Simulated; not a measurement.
**Converging shifted k-point meshes: InHO₂ (Pm, 8 atoms in the cell)**

```
CELL_PARAMETERS angstrom
      3.28201     0.00000     0.00000
      0.00000     4.56757     0.00000
      0.00000     0.00000     5.27562
ATOMIC_POSITIONS crystal
  In 0.00000 0.72794 0.00983
  In 0.50000 0.27206 0.50035
  H  0.00000 0.80110 0.47911
  H  0.50000 0.19890 0.97911
  O  0.00000 0.52282 0.63851
  O  0.50000 0.47718 0.13851
  O  0.00000 0.98158 0.36403
  O  0.50000 0.01842 0.86403
```

Method of the run: PBEsol, default PAW files made with PBE (plane waves).

Base settings: basis.ecutwfc = 420 eV; kpoints.mp_grid.grid = 8 6 5; hamiltonian.xc = pbesol; hamiltonian.pseudopotentials = {kind: paw} (the program's default PAW files); scf.occupations.method = fermi_dirac; scf.occupations.width = 0.01 eV.

In this ladder: kpoints.mp_grid.shift = 0.5 0.5 0.5.

Shifted meshes do not hold Γ, so a gap read on them misses any band edge there.

Only quantities that move along the ladder and can be compared are tabulated.

The count of work is k-points × plane waves × bands × iterations; it is no time. 

The starting cell comes from a database of computed structures (which also holds hypothetical and non-ambient phases and stackings), without a prior relaxation at this level. Its lattice was rescaled by up to half a per cent. One atom was moved a little off its site on purpose. The program's pressure includes its estimate of the finite-basis (Pulay) stress.

| kpoints.mp_grid.grid | free energy less the last step's (meV/atom) | pressure (GPa) | largest difference of a force vector from the last step's (eV/Å) | gap on the mesh (eV) | count of work / last |
|---|---|---|---|---|---|
| 2 1 1 | -15.61 | 3.28 | 0.471 | 6.332 | 0.00091 |
| 2 2 1 | -19.42 | 2.52 | 0.256 | 6.057 | 0.00081 |
| 2 2 2 | -42.36 | 2.12 | 0.122 | 5.171 | 0.0016 |
| 3 2 2 | -6.30 | 2.67 | 0.022 | 4.583 | 0.0032 |
| 3 3 2 | -5.96 | 2.66 | 0.017 | 4.250 | 0.0049 |
| 4 3 2 | -1.83 | 2.73 | 0.008 | 3.980 | 0.0049 |
| 4 3 3 | -1.04 | 2.75 | 0.003 | 3.579 | 0.0081 |
| 5 4 3 | -0.20 | 2.75 | 0.001 | 3.244 | 0.015 |
| 5 4 4 | -0.20 | 2.75 | 0.001 | 3.064 | 0.019 |
| 6 4 4 | -0.09 | 2.75 | 0.000 | 2.960 | 0.019 |
| 6 5 4 | -0.05 | 2.75 | 0.000 | 2.862 | 0.024 |
| 7 5 5 | -0.03 | 2.75 | 0.000 | 2.694 | 0.042 |
| 8 6 5 | -0.02 | 2.75 | 0.000 | 2.587 | 0.049 |
| 9 6 6 | 0.00 | 2.75 | 0.000 | 2.492 | 0.073 |
| 10 7 6 | -0.01 | 2.74 | 0.000 | 2.427 | 0.085 |
| 11 8 7 | 0.00 | 2.74 | 0.000 | 2.340 | 0.14 |
| 12 9 7 | 0.01 | 2.74 | 0.000 | 2.306 | 0.16 |
| 13 9 8 | 0.00 | 2.74 | 0.000 | 2.266 | 0.20 |
| 14 10 9 | 0.00 | 2.74 | 0.000 | 2.221 | 0.26 |
| 16 12 10 | 0.00 | 2.74 | 0.000 | 2.172 | 0.39 |
| 18 13 11 | 0.00 | 2.74 | 0.000 | 2.142 | 0.53 |
| 20 14 12 | 0.00 | 2.74 | 0.000 | 2.119 | 0.68 |
| 22 16 14 | 0.00 | 2.74 | 0.000 | 2.092 | 1.0 |

Coarsest kpoints.mp_grid.grid that holds the forces within 0.01 eV/Å of the last step, with all finer ones: 4 3 2, at 0.0049 of the last step's count of work; the step before is off by 0.017 eV/Å.

Coarsest kpoints.mp_grid.grid that holds the pressure within 0.2 GPa of the last step, with all finer ones: 3 2 2, at 0.0032 of the last step's count of work; the step before is off by 0.63 GPa.

Two neighbours can agree and both be off: 3 2 2 and 3 3 2 differ by 0.34 meV/atom in the free energy, yet lie about 6.0 meV/atom from the last step.

Keys are those of the program.
